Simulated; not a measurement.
# Straining HfS2 (1T monolayer): density functionals against G0W0, part 3 of 5

Aim: how the gap of HfS2 (1T monolayer) follows strain, by a semilocal functional, a hybrid and G0W0.

A semilocal functional, HSE06 and G0W0, plane waves, PAW. Known limits of the many-body steps: not at the basis limit; coarse mesh for a sheet; no spin-orbit coupling; bindings not settled in the k mesh.

So far. Step 12 (Biaxial in xy +4.0 %: PBE+SOC): The gap stands −0.07 eV against PBE. Step 13 (Biaxial in xy +4.0 %: HSE06): The gap stands +0.90 eV against PBE.

## 14. Biaxial in xy +1.5 %: relaxing the ions

This step: DFT, PBE, plane waves, PAW; PAW set soft_1.

The cell differs from the one that the last finished run ended in (a 3.802 → 3.711 Å, b 3.802 → 3.711 Å).

File input.yaml:

```yaml
crystal:
  lattice:
    - [3.710584871, 0.0, 0.0]
    - [-1.8552924355, 3.2134607612, 0.0]
    - [0.0, 0.0, 29.0]
  atoms:
    - { symbol: Hf, position: [0.0, 0.0, 0.5] }
    - { symbol: S, position: [0.3333333333, 0.6666666667, 0.5497995919] }
    - { symbol: S, position: [0.6666666667, 0.3333333333, 0.4502004081] }
  periodic: [true, true, false]
kpoints:
  mp_grid: { grid: [6, 6, 1] }
hamiltonian:
  xc: pbe
  pseudopotentials: { kind: paw, paw: { folder: soft_1 } }
scf:
  occupations: { method: fermi_dirac, width: 0.02 }
relax:
  f_tol: 0.01
output:
  write_density: true
  write_potential: true
  elf: true
  volumetric_format: npy
```

On the command line:

```console
$ dft run input.yaml --threads 2 --pin off --max-ram 73728MiB --backend cuda --events-out ev --progress --plain --runs-dir out --devices 1 --max-vram 13GiB
```

Numbers of over 12 decimals in the logs are rounded to 6 here.

Output:

```text
GPUs: using 1 of 1 available (devices: 1).
[...]
GPU FFT provider: cuFFT
GPU libraries: cuBLAS 13.8.2, cuFFT 12.4.0, cuSOLVER 12.3.4
Crystal: 3 atoms, lattice volume = 345.791 Å³
Basis set: ecut = 420 eV, 6805 PW (Γ), exchange–correlation on 50×50×400 points (8 copies of the dense FFT grid, shifted against one another)
Bands: 23, of which v1, the nominal top of the filled ones, is band 19 counted from 1 (18 counted from 0)
[...]
--- Relaxed structure (4 steps of the walk, 3 accepted, 0 SCFs on fresh bases) ---
  F+E_penalty+E_count = -17531.02344053 eV   max|allowed force component| = 1.405e-4 eV/Å
  cell:  # Å, volume = 345.7907 Å³
    - [3.710585, 0.0, 0.0]
    - [-1.855292, 3.213461, 0.0]
    - [0.0, 0.0, 29.0]
  atoms:
    - { symbol: Hf, position: [0, 0, 0.5] }
    - { symbol: S, position: [0.333333, 0.666667, 0.548922] }
    - { symbol: S, position: [0.666667, 0.333333, 0.451078] }
[key lines of the parts left out:]
SCF converged after 4 iterations
Free energy (F): -17531.023441 eV
Fermi energy:    -5.773802 eV
```

Wall time 9.4 s (1 × NVIDIA H100 80GB HBM3 (shared by 6 runs) with 2 threads of AMD EPYC 7R13 (Zen 3), shared host); peak memory 1 GiB; 9.9 s of CPU time.

The steps of the relaxation:

```
step  energy less that of the first step (eV)  largest force component (eV/Å)
   1                                   0.0000                          0.2762
   2                                   0.0061                          0.3831
   3                                  -0.0070                          0.0112
   4                                  -0.0071                          0.0001
```

Relaxation step 2 was tried and not accepted.

The run keeps the 12 symmetry operations that it works with, so distortions that break them were not tested.

The atoms that moved most (Å):

```
atom     dx     dy      dz  length
  S3  0.000  0.000   0.025   0.025
  S2  0.000  0.000  -0.025   0.025
```

The relaxed structure:

```
Hf S
1.0
     3.71058    0.00000    0.00000
    -1.85529    3.21346    0.00000
     0.00000    0.00000   29.00000
Hf S
1 2
Cartesian
  0.0000 0.0000 14.5000
  0.0000 2.1423 15.9187
  1.8553 1.0712 13.0813
```

## 15. Biaxial in xy +1.5 %: PBE

File input.yaml:

```yaml
crystal:
  lattice:
    - [3.710584871, 0.0, 0.0]
    - [-1.8552924355, 3.2134607612, 0.0]
    - [0.0, 0.0, 29.0]
  atoms:
    - { symbol: Hf, position: [0.0, 0.0, 0.5] }
    - { symbol: S, position: [0.3333333333, 0.6666666667, 0.5489221079] }
    - { symbol: S, position: [0.6666666667, 0.3333333333, 0.4510778921] }
  periodic: [true, true, false]
kpoints:
  mp_grid: { grid: [6, 6, 1] }
  band_path:
    path: [[0.0, 0.0, 0.0], [0.5, 0.0, 0.0], [0.3333333333, 0.3333333333, 0.0]]
    npoints: 1
hamiltonian:
  xc: pbe
  pseudopotentials: { kind: paw, paw: { folder: soft_1 } }
scf:
  occupations: { method: fermi_dirac, width: 0.02 }
  n_extra_bands: 5
output:
  eigenvalues: true
  forces: true
  stress: true
```

Output:

```text
[...]
GPUs: using 1 of 1 available (devices: 1).
[...]
GPU FFT provider: cuFFT
GPU libraries: cuBLAS 13.8.2, cuFFT 12.4.0, cuSOLVER 12.3.4
Crystal: 3 atoms, lattice volume = 345.791 Å³
Basis set: ecut = 420 eV, 6805 PW (Γ), exchange–correlation on 50×50×400 points (8 copies of the dense FFT grid, shifted against one another)
[...]
k-point 0: bands = [... 15 lower, -9.1190, -7.1644, -6.5136, -6.5136, -4.4211, -4.4211, -3.5940, -1.1602, ... 1 higher]
  k-point 1: bands = [... 15 lower, -8.9689, -7.9135, -7.0611, -6.8104, -4.4921, -3.6947, -3.0868, -1.6013, ... 1 higher]
  k-point 2: bands = [... 15 lower, -8.7954, -8.7741, -7.5380, -7.1781, -4.8816, -2.8620, -2.5802, -0.8768, ... 1 higher]
  k-point 6: bands = [... 15 lower, -9.7433, -8.1575, -8.1575, -8.1120, -3.8104, -2.8587, -2.8587, -0.6494, ... 1 higher]
[key lines of the parts left out:]
SCF converged after 10 iterations
Free energy (F): -17531.023441 eV
Fermi energy:    -5.773778 eV
P = ½ c Tr σ = -1.3410 N/m
```

Wall time 5 s (1 × NVIDIA H100 80GB HBM3 (shared by 6 runs) with 2 threads); peak memory 1 GiB.

This step gave:

- gap: 1.488 eV
- valence top at: Γ
- conduction bottom at: M
- least direct gap: 2.093 eV
- ionisation potential (top face): 6.514 eV
- electron affinity (top face): 5.026 eV

The gap is indirect, with the least direct gap 0.60 eV higher.

## 16. Biaxial in xy +1.5 %: G0W0

This step: G0W0 on PBE, plane waves, PAW; PAW set soft_1.

input.yaml, the sections that differ from step 15:

```yaml
kpoints:
  mp_grid: { grid: [6, 6, 1] }
scf:
  occupations: { method: fixed }
gw:
  n_empty_bands: 446
  ecut_chi: 70.0
  qp_bands: [v2, c2]
  qp_kpoints: band_edges
  screening: { model: contour_deformation }
# crystal, hamiltonian: as in step 15
# output: removed
```

Output:

```text
GPUs: using 1 of 1 available (devices: 1).
[...]
GPU FFT provider: cuFFT
GPU libraries: cuBLAS 13.8.2, cuFFT 12.4.0, cuSOLVER 12.3.4
Crystal: 3 atoms, lattice volume = 345.791 Å³
Basis set: ecut = 420 eV, 6805 PW (Γ)
Bands: 23, of which v1, the nominal top of the filled ones, is band 19 counted from 1 (18 counted from 0)
Symmetry: 12 space group operations
[...]
k-points: 7 of 36
[...]
1    21     -3.6945   -11.0781    -4.5120   -16.3824  0.7231    -2.8754    -2.9021  root
[...]
6    18     -8.1573   -18.2645     2.6017   -15.0824  0.6833    -8.7537    -8.7377  root
     6    19     -8.1118   -18.0304     2.6789   -14.6478  0.7058    -8.8386    -8.8156  root
     6    20     -3.8102   -10.1541    -4.7114   -15.6461  0.7311    -3.0049    -3.0296  root
     6    21     -2.8585   -11.0151    -4.8652   -16.6844  0.7072    -2.0242    -2.0544  root
[key lines of the parts left out:]
SCF converged after 10 iterations
Free energy (F): -17531.023482 eV
Fermi energy:    -6.513437 eV
```

Run time: 28 s. Hardware: 1 × NVIDIA H100 80GB HBM3 (shared by 6 runs) with 2 threads; peak memory 1.9 GiB; 35 s of CPU time.

Numbers from this step:

* bands summed: 465
* plane waves in the screening matrix: 501
* G0W0 gap on the mesh: 2.728 eV
* k of the valence top: 0, 0, 0
* k of the conduction bottom: 0, -0.5, 0
* starting gap on the mesh: 1.488 eV
* least direct G0W0 gap on the computed points: 3.434 eV

The gap on the mesh goes from 1.49 eV to 2.73 eV, a correction of +1.24 eV. Between the two edge states, bare exchange in place of the xc potential would open the gap by 6.76 eV, and correlation takes back 5.52 eV.

## 17. Biaxial in xy +1.5 %: excitons

This step: Bethe-Salpeter equation with static RPA screening on PBE, plane waves, PAW; PAW set soft_1.

input.yaml, the sections that differ from step 16:

```yaml
kpoints:
  mp_grid: { grid: [9, 9, 1] }
gw:
  n_empty_bands: 162
  ecut_chi: 90
  qp_bands: [v1, c1]
  qp_kpoints: []
  bse:
    transition_bands: [v3, c3]
    qp_source: scissors
    spin: singlet
    broadening: 0.05
    e_max: 6
    de: 0.05
    n_excitons: 12
    scissors: 1.341
# crystal, hamiltonian, scf: as in step 16
```

Output:

```text
GPUs: using 1 of 1 available (devices: 1).
[...]
GPU FFT provider: cuFFT
GPU libraries: cuBLAS 13.8.2, cuFFT 12.4.0, cuSOLVER 12.3.4
Crystal: 3 atoms, lattice volume = 345.791 Å³
Basis set: ecut = 420 eV, 6805 PW (Γ)
Bands: 23, of which v1, the nominal top of the filled ones, is band 19 counted from 1 (18 counted from 0)
Symmetry: 12 space group operations
[...]
k-points: 12 of 81
[...]
k-point 2: bands = [... 15 lower, -8.8890, -8.4899, -7.2855, -6.8054, -4.6274, -3.3617, -2.8656, -1.5920]
  k-point 11: bands = [... 15 lower, -9.7449, -8.1592, -8.1592, -8.1145, -3.8072, -2.8572, -2.8572, -0.6478]
--- G₀W₀: static screening alone, 81 q-points, 162 empty bands' worth ---
[...]
no quasiparticle row is asked (gw.qp_kpoints: []): no self-energy is formed
[...]
direct gap over the transition bands E_g = 3.4394 eV
[...]
solver: dense (729 poles)
[...]
[key lines of the parts left out:]
SCF converged after 9 iterations
Free energy (F): -17531.031144 eV
Fermi energy:    -6.516957 eV
```

Wall time 26 s (1 × NVIDIA H100 80GB HBM3 (shared by 6 runs) with 2 threads); peak memory 2.1 GiB; 37 s of CPU time.

This step gave:

```
lowest singlet exciton                                         : 2.546 eV
binding of the lowest state below the direct gap               : 0.8933 eV
first strong exciton (over a fiftieth of the strongest listed) : 2.546 eV
direct gap of the transition levels                            : 3.439 eV
transitions in the window                                      : 729
```

The lowest singlet stands at 2.546 eV, 0.893 eV under the least direct gap on its mesh.

## 18. Biaxial in xy +1.5 %: PBE+SOC

This step: DFT, PBE with spin-orbit coupling, plane waves, PAW; PAW set soft_1.

File input.yaml:

```yaml
crystal:
  lattice:
    - [3.710584871, 0.0, 0.0]
    - [-1.8552924355, 3.2134607612, 0.0]
    - [0.0, 0.0, 29.0]
  atoms:
    - { symbol: Hf, position: [0.0, 0.0, 0.5] }
    - { symbol: S, position: [0.3333333333, 0.6666666667, 0.5489221079] }
    - { symbol: S, position: [0.6666666667, 0.3333333333, 0.4510778921] }
  periodic: [true, true, false]
kpoints:
  mp_grid: { grid: [6, 6, 1] }
  band_path:
    path: [[0.0, 0.0, 0.0], [0.5, 0.0, 0.0], [0.3333333333, 0.3333333333, 0.0]]
    npoints: 1
hamiltonian:
  xc: pbe
  pseudopotentials: { kind: paw_fr, paw: { folder: soft_1 } }
scf:
  occupations: { method: fermi_dirac, width: 0.02 }
  n_extra_bands: 10
magnetization:
  noncollinear: true
  spin_orbit: true
output:
  eigenvalues: true
  forces: true
  stress: true
  write_density: true
  write_potential: true
  elf: true
  volumetric_format: npy
```

Output:

```text
[...]
GPUs: using 1 of 1 available (devices: 1).
[...]
GPU FFT provider: cuFFT
GPU libraries: cuBLAS 13.8.2, cuFFT 12.4.0, cuSOLVER 12.3.4
Crystal: 3 atoms, lattice volume = 345.791 Å³
Basis set: ecut = 420 eV, 6805 PW (Γ), exchange–correlation on 50×50×400 points (8 copies of the dense FFT grid, shifted against one another)
[...]
k-point 1: bands = [... 34 lower, -7.0710, -7.0710, -6.7969, -6.7969, -4.4906, -4.4906, -3.7067, -3.7067, ... 6 higher]
  k-point 2: bands = [... 34 lower, -7.5513, -7.5513, -7.1636, -7.1636, -4.8765, -4.8765, -2.8982, -2.8982, ... 6 higher]
  k-point 6: bands = [... 34 lower, -8.1557, -8.1557, -8.0834, -8.0834, -3.8142, -3.8142, -2.9692, -2.9692, ... 6 higher]
[key lines of the parts left out:]
SCF converged after 9 iterations
Magnetization: |M| = 0.0000 μB,  M = (+0.0000, +0.0000, +0.0000) μB
Free energy (F): -17549.675799 eV
Fermi energy:    -5.743736 eV
P = ½ c Tr σ = -1.4246 N/m
```

Wall time 7.1 s (1 × NVIDIA H100 80GB HBM3 (shared by 6 runs) with 2 threads); peak memory 1.1 GiB.

Numbers from this step:

* gap: 1.423 eV
* valence top at: Γ
* conduction bottom at: M
* least direct gap: 2.000 eV
* ionisation potential (top face): 6.444 eV
* electron affinity (top face): 5.021 eV

The gap stands −0.06 eV against PBE.

## 19. Biaxial in xy +1.5 %: HSE06

This step: DFT, HSE06, plane waves, PAW; PAW set soft_1.

input.yaml, the sections that differ from step 18:

```yaml
hamiltonian:
  xc: hse06
  pseudopotentials: { kind: paw, paw: { folder: soft_1 } }
scf:
  occupations: { method: fixed }
  n_extra_bands: 5
output:
  eigenvalues: true
# crystal, kpoints: as in step 18
# magnetization: removed
```

Output:

```text
[...]
GPUs: using 1 of 1 available (devices: 1).
[...]
GPU FFT provider: cuFFT
GPU libraries: cuBLAS 13.8.2, cuFFT 12.4.0, cuSOLVER 12.3.4
Crystal: 3 atoms, lattice volume = 345.791 Å³
Basis set: ecut = 420 eV, 6805 PW (Γ)
Bands: 24, of which v1, the nominal top of the filled ones, is band 19 counted from 1 (18 counted from 0)
Symmetry: 12 space group operations
[...]
k-points: 7 of 36
[...]
k-point 0: bands = [... 15 lower, -10.0540, -7.8747, -7.1783, -7.1783, -4.1097, -4.1097, -3.1863, -0.8911, ... 1 higher]
  k-point 1: bands = [... 15 lower, -9.8979, -8.6649, -7.7451, -7.5022, -4.2107, -3.3336, -2.6665, -1.2673, ... 1 higher]
  k-point 2: bands = [... 15 lower, -9.7108, -9.6531, -8.3115, -7.9113, -4.6496, -2.3850, -2.0954, -0.4961, ... 1 higher]
  k-point 6: bands = [... 15 lower, -10.7431, -9.0005, -9.0005, -8.9897, -3.4310, -2.4130, -2.4130, -0.2213, ... 1 higher]
  the weakly bound empty levels are not read free of the cell's end (exact_exchange)
[key lines of the parts left out:]
Free energy (F): -17532.662882 eV
Fermi energy:    -7.178287 eV
```

Wall time 16 s (1 × NVIDIA H100 80GB HBM3 (shared by 6 runs) with 2 threads); peak memory 1.3 GiB.

Numbers from this step:

```
gap                             : 2.359 eV
valence top at                  : Γ
conduction bottom at            : M
least direct gap                : 3.069 eV
ionisation potential (top face) : 7.178 eV
electron affinity (top face)    : 4.820 eV
```

The gap stands +0.87 eV against PBE.

## 20. Uniaxial along x +2.0 %: relaxing the ions

This step: DFT, PBE, plane waves, PAW; PAW set soft_1.

The cell differs from the one that the last finished run ended in (a 3.711 → 3.729 Å, b 3.711 → 3.674 Å, γ 120.0 → 120.5°).

File input.yaml:

```yaml
crystal:
  lattice:
    - [3.7288636142, 0.0, 0.0]
    - [-1.8644318071, 3.1659711933, 0.0]
    - [0.0, 0.0, 29.0]
  atoms:
    - { symbol: Hf, position: [0.0, 0.0, 0.5] }
    - { symbol: S, position: [0.3333333333, 0.6666666667, 0.5497995919] }
    - { symbol: S, position: [0.6666666667, 0.3333333333, 0.4502004081] }
  periodic: [true, true, false]
kpoints:
  mp_grid: { grid: [6, 6, 1] }
hamiltonian:
  xc: pbe
  pseudopotentials: { kind: paw, paw: { folder: soft_1 } }
scf:
  occupations: { method: fermi_dirac, width: 0.02 }
relax:
  f_tol: 0.01
```

Output:

```text
GPUs: using 1 of 1 available (devices: 1).
[...]
GPU FFT provider: cuFFT
GPU libraries: cuBLAS 13.8.2, cuFFT 12.4.0, cuSOLVER 12.3.4
Crystal: 3 atoms, lattice volume = 342.359 Å³
Basis set: ecut = 420 eV, 6689 PW (Γ), exchange–correlation on 50×50×400 points (8 copies of the dense FFT grid, shifted against one another)
Bands: 23, of which v1, the nominal top of the filled ones, is band 19 counted from 1 (18 counted from 0)
[...]
max |Σ_I F_I| component: 3.10e-25 eV/Å
--- Relaxed structure (3 steps of the walk, 2 accepted, 0 SCFs on fresh bases) ---
  F+E_penalty+E_count = -17531.02722751 eV   max|allowed force component| = 8.197e-3 eV/Å
  cell:  # Å, volume = 342.3588 Å³
    - [3.7288636142, 0.0, 0.0]
    - [-1.8644318071, 3.1659711933, 0.0]
    - [0.0, 0.0, 29.0]
  atoms:
    - { symbol: Hf, position: [0, 0.0, 0.500000] }
    - { symbol: S, position: [0.334595, 0.669191, 0.549192] }
    - { symbol: S, position: [0.665405, 0.330809, 0.450808] }
[key lines of the parts left out:]
SCF converged after 6 iterations
Free energy (F): -17531.027228 eV
Fermi energy:    -5.749227 eV
```

Wall time 4.9 s (1 × NVIDIA H100 80GB HBM3 (shared by 6 runs) with 2 threads); peak memory 0.99 GiB.

Relaxation path:

```
step  energy less that of the first step (eV)  largest force component (eV/Å)
   1                                   0.0000                          0.1854
   2                                   0.0019                          0.2489
   3                                  -0.0036                          0.0082
```

Relaxation step 2 was tried and not accepted.

The run keeps the 4 symmetry operations that it works with, so distortions that break them were not tested.

The atoms that moved most (Å):

```
atom     dx      dy      dz  length
  S3  0.000  -0.008   0.018   0.019
  S2  0.000   0.008  -0.018   0.019
```

The relaxed structure:

```
Hf S
1.0
     3.72886    0.00000    0.00000
    -1.86443    3.16597    0.00000
     0.00000    0.00000   29.00000
Hf S
1 2
Cartesian
  0.0000 0.0000 14.5000
  0.0000 2.1186 15.9266
  1.8644 1.0473 13.0734
```

## 21. Uniaxial along x +2.0 %: PBE

File input.yaml:

```yaml
crystal:
  lattice:
    - [3.7288636142, 0.0, 0.0]
    - [-1.8644318071, 3.1659711933, 0.0]
    - [0.0, 0.0, 29.0]
  atoms:
    - { symbol: Hf, position: [0.0, 0.0, 0.5] }
    - { symbol: S, position: [0.3345952615, 0.669190523, 0.5491917169] }
    - { symbol: S, position: [0.6654047385, 0.330809477, 0.4508082831] }
  periodic: [true, true, false]
kpoints:
  mp_grid: { grid: [6, 6, 1] }
  band_path:
    path: [[0.0, 0.0, 0.0], [0.5, 0.0, 0.0], [0.3333333333, 0.3333333333, 0.0]]
    npoints: 1
hamiltonian:
  xc: pbe
  pseudopotentials: { kind: paw, paw: { folder: soft_1 } }
scf:
  occupations: { method: fermi_dirac, width: 0.02 }
  n_extra_bands: 5
output:
  eigenvalues: true
  forces: true
  stress: true
  write_density: true
  write_potential: true
  elf: true
  volumetric_format: npy
```

Output:

```text
[...]
GPUs: using 1 of 1 available (devices: 1).
[...]
GPU FFT provider: cuFFT
GPU libraries: cuBLAS 13.8.2, cuFFT 12.4.0, cuSOLVER 12.3.4
Crystal: 3 atoms, lattice volume = 342.359 Å³
Basis set: ecut = 420 eV, 6689 PW (Γ), exchange–correlation on 50×50×400 points (8 copies of the dense FFT grid, shifted against one another)
[...]
k-point 0: bands = [... 15 lower, -9.0312, -7.1839, -6.5314, -6.4285, -4.4708, -4.3232, -3.5894, -1.1385, ... 1 higher]
  k-point 1: bands = [... 15 lower, -8.9930, -7.8602, -7.1133, -6.8020, -4.4481, -3.7088, -3.0968, -1.5403, ... 1 higher]
  k-point 2: bands = [... 15 lower, -8.8446, -8.7827, -7.6005, -7.1750, -4.8785, -2.8202, -2.5452, -0.7811, ... 1 higher]
  k-point 12: bands = [... 15 lower, -8.8268, -8.5143, -8.2783, -7.5533, -4.2146, -2.9046, -2.6596, -0.9706, ... 1 higher]
[key lines of the parts left out:]
SCF converged after 10 iterations
Free energy (F): -17531.027227 eV
Fermi energy:    -5.749252 eV
P = ½ c Tr σ = -0.8866 N/m
```

The job ended after 5.1 s (1 × NVIDIA H100 80GB HBM3 (shared by 6 runs) with 2 threads; peak memory 1 GiB).

This step gave:

```
gap                             : 1.377 eV
valence top at                  : Γ
conduction bottom at            : M
least direct gap                : 1.958 eV
ionisation potential (top face) : 6.428 eV
electron affinity (top face)    : 5.051 eV
```

The gap is indirect, with the least direct gap 0.58 eV higher.

[end of part 3 of 5]

[Paths, hosts, dates, memory and timing lines, banners, echoed tables and standing remarks are left out of the program output.]

[Logs are printed without paths, hosts, clocks, repeated set-up lines and the standing remarks that a program may print on its own settings, such as how far it seeks lower states.]

[Runs of the session that timed out or met a known fault of the program may be left out.]

[Cells called generated may have been cut or substituted from an entry of the Crystallography Open Database or the Materials Project.]

[Hosts, paths, dates, database ids (printed as entryN), source tags and the programs' standing remarks are cut or masked in the printed files.]
